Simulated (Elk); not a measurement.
**ZnFe3B: parallel, opposed and spinless runs**

A self-consistent run ends on one state, which hangs on the start. Several orders of ZnFe3B are started in Elk and their energies compared.

Program: Elk 11.2.3 (patched build). Level of theory: LDA (Perdew-Wang); all-electron APW+lo, Dirac cores, scalar-relativistic bands. Results are calculated unless marked as measured.

Report form: the programs' logs are mostly left out.

## 1. The starting structure

It takes space group Pm-3m (No. 221, cubic). The conventional cell has a = 3.838 Å, b = 3.838 Å, c = 3.838 Å, α = 90.00°, β = 90.00°, γ = 90.00°. Nearest to Zn lie 12 Fe at 2.71 Å. Nearest to Fe lie 2 B at 1.92 Å and 8 Fe at 2.71 Å and 4 Zn at 2.71 Å. B has 6 Fe at 1.92 Å nearest. invented: CdCo3N (Pm-3m) with Zn for Cd, Fe for Co, B for N. Farther neighbours are not listed.

The cell is a made-up one and need not be a known phase.

## 2. Order 1, typed as ferro +++

Parallel moments need no larger cell; this start tests for a ferromagnetic state only.

The last three numbers of an atom's line are a seed field in its sphere. It points against the wanted moment and shrinks by the factor reducebf each loop.

Contents of elk.in:

```
tasks
  0
  33
  73

xctype
  3

rgkmax
  7.0

nempty
  12

swidth
  0.005

reducebf
  0.5

epsengy
  1e-05

maxscl
  100

lmaxi
  3

spinpol
  .true.

sppath
  './'

avec
  7.25350019032 0.00000000000 0.00000000000
  0.00000000000 7.25350019032 0.00000000000
  0.00000000000 0.00000000000 7.25350019032

atoms
  3
  'Zn.in'
  1
  0.0000000000 0.0000000000 0.0000000000   0.000000 0.000000 0.000000
  'Fe.in'
  3
  0.0000000000 0.5000000000 0.5000000000   0.000000 0.000000 -0.210000
  0.5000000000 0.0000000000 0.5000000000   0.000000 0.000000 -0.210000
  0.5000000000 0.5000000000 0.0000000000   0.000000 0.000000 -0.210000
  'B.in'
  1
  0.5000000000 0.5000000000 0.5000000000   0.000000 0.000000 0.000000

ngridk
  6 6 6

plot3d
  0 0 0
  1 0 0
  0 1 0
  0 0 1
  20 20 20
```

Started as:

```console
$ OMP_NUM_THREADS=4 elk
```

It took 83 s on 4 threads of Arm Neoverse V1, shared host; peak memory 0.32 GiB; 5.3 min of CPU time.

Spin moment in the muffin-tin sphere by atom:

```
atom  spin moment in the muffin-tin sphere (μB)
 Zn1                                      -0.06
 Fe2                                       1.75
 Fe3                                       1.75
 Fe4                                       1.75
  B5                                      -0.10
```

Numbers from this step:

```yaml
density_of_states_at_the_fermi_level: 4.456 states/eV/cell
moment_between_the_spheres: 0 μB
magnetization: 5.086 μB
final_state: ferromagnetic
```

After 21 cycles the largest moment stands at 1.75 μB.

## 3. Order 2, typed as ferri ++-

Reversing part of the moments tests the sign of the couplings between them.

elk.in, as its differences from that of step 2:

```diff
@@ -2,4 +2,2 @@
   0
-  33
-  73
 
@@ -49,3 +47,3 @@
   0.5000000000 0.0000000000 0.5000000000   0.000000 0.000000 -0.210000
-  0.5000000000 0.5000000000 0.0000000000   0.000000 0.000000 -0.210000
+  0.5000000000 0.5000000000 0.0000000000   0.000000 0.000000 0.210000
   'B.in'
@@ -56,8 +54 @@
   6 6 6
-
-plot3d
-  0 0 0
-  1 0 0
-  0 1 0
-  0 0 1
-  20 20 20
```

Started as:

```console
$ OMP_NUM_THREADS=4 elk
```

It took 13 min on 4 threads; peak memory 0.34 GiB.

The run stopped without converging, so none of its numbers is a property of the system.

A smaller mixing step or another start is the usual next try.

After 100 loops the RMS change of the potential stands at 2e-02 Ha, and it does not fall steadily.

## 4. Order 3, typed as no spin polarisation

This run holds no moments, which gives a state to set the others against.

Contents of elk.in:

```
tasks
  0

xctype
  3

rgkmax
  7.0

nempty
  12

swidth
  0.005

epsengy
  1e-05

maxscl
  100

lmaxi
  3

sppath
  './'

avec
  7.25350019032 0.00000000000 0.00000000000
  0.00000000000 7.25350019032 0.00000000000
  0.00000000000 0.00000000000 7.25350019032

atoms
  3
  'Zn.in'
  1
  0.0000000000 0.0000000000 0.0000000000   0.000000 0.000000 0.000000
  'Fe.in'
  3
  0.0000000000 0.5000000000 0.5000000000   0.000000 0.000000 0.000000
  0.5000000000 0.0000000000 0.5000000000   0.000000 0.000000 0.000000
  0.5000000000 0.5000000000 0.0000000000   0.000000 0.000000 0.000000
  'B.in'
  1
  0.5000000000 0.5000000000 0.5000000000   0.000000 0.000000 0.000000

ngridk
  6 6 6
```

Started as:

```console
$ OMP_NUM_THREADS=4 elk
```

Wall time 13 s (4 threads); peak memory 0.11 GiB.

This step gave:

```yaml
density_of_states_at_the_fermi_level: 9.951 states/eV/cell
final_state: non-magnetic (no spin polarisation)
```

It lies 183 meV a seeded atom over the first start.

## 5. Another try

A slip in the input shows what the program catches and what it lets pass.

elk.in, as its differences from that of step 2:

```diff
@@ -2,4 +2,2 @@
   0
-  33
-  73
 
@@ -32,2 +30,5 @@
 
+ecutwfc
+  40.0
+
 sppath
@@ -56,8 +57 @@
   6 6 6
-
-plot3d
-  0 0 0
-  1 0 0
-  0 1 0
-  0 0 1
-  20 20 20
```

Started as:

```console
$ OMP_NUM_THREADS=4 elk
```

Wall time 0.01 s (4 threads); peak memory 0.05 GiB.

The run ended with an error.

The program's message: “Error(readinput): invalid block name : ecutwfc”

The fault put into the input: a block that Elk doesn't know.

The block belongs to another program's input and has no meaning here.

## 6. Ranking

These are free energies at a smearing of 0.136 eV, so its entropy term is in the differences. They are divided by the number of seeded atoms, so that cells of unlike size compare.

Orders:

```
               start    final state  typed order kept  energy over the lowest (meV a seeded atom)  largest sphere moment (μB)  net moment (μB a primitive cell)  DOS at the Fermi level (states/eV a primitive cell)  mesh matched  CPU time (s)
           ferro +++  ferromagnetic               yes                                           0                       1.748                             5.086                                                4.456           yes         319.8
no spin polarisation   non-magnetic                 -                                       182.9                           0                                 0                                                9.951           yes         45.17
```

## 7. What came out

| Item | Value |
| --- | --- |
| lower run | with moments |
| largest site moment | 1.75 μB |
| next state | non-magnetic, 183 meV a seeded atom higher |
| energy gained by spin polarisation | 183 meV a seeded atom |

No opposed order could be compared. The parallel start holds moments up to 1.75 μB. 1 start gave no converged result and is missing from the ranking; a lower order may hide there. No antiferromagnetic order was obtained, so the session says nothing on how the moments order.

[Logs and program files are shortened in this print: banners, set-up blocks, solver, clock and traceback lines can be left out without a mark of their own.]

[Logs are printed without paths, hosts, clocks, repeated set-up lines and the standing remarks that a program may print on its own settings, such as how far it seeks lower states.]

[Hosts, paths, dates, database ids (printed as entryN), source tags and the programs' standing remarks are cut or masked in the printed files.]

[Where a cell is said to come from a database of computed structures, the database is the Materials Project.]
